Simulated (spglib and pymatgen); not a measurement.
**Cs2ScAgBr6 in Fm-3m**

```cif
data_Ag4Br24Cs8Sc4
_chemical_formula_sum 'Cs8 Sc4 Ag4 Br24'
_space_group_name_H-M_alt 'Fm-3m'
_space_group_IT_number 225
_space_group_name_Hall '-F 4 2 3'
_cell_length_a 11.16403
_cell_length_b 11.16403
_cell_length_c 11.16403
_cell_angle_alpha 90.000
_cell_angle_beta 90.000
_cell_angle_gamma 90.000
loop_
_atom_site_label
_atom_site_type_symbol
_atom_site_symmetry_multiplicity
_atom_site_Wyckoff_symbol
_atom_site_fract_x
_atom_site_fract_y
_atom_site_fract_z
_atom_site_occupancy
Cs1 Cs 8 c 0.25000 0.25000 0.25000 1
Sc1 Sc 4 a 0.00000 0.00000 0.00000 1
Ag1 Ag 4 b 0.50000 0.50000 0.50000 1
Br1 Br 24 e 0.00000 0.00000 0.23995 1
```

**Question.** Do the factor-group analysis of the Γ-point phonons.

**Answer.** Point group m-3m, 10 atoms in the primitive cell, 30 modes. Γ = A1g + Eg + T1g + 2T2g + 5T1u + T2u. Acoustic: T1u. IR active: 4T1u. Raman active: A1g + Eg + 2T2g. Silent: T1g + T2u. (Labels as in phonopy's character tables, standard setting.)

Structure: Materials Project mp-1113451, relaxed with DFT. Analysis: spglib and pymatgen, 0.01 Å.
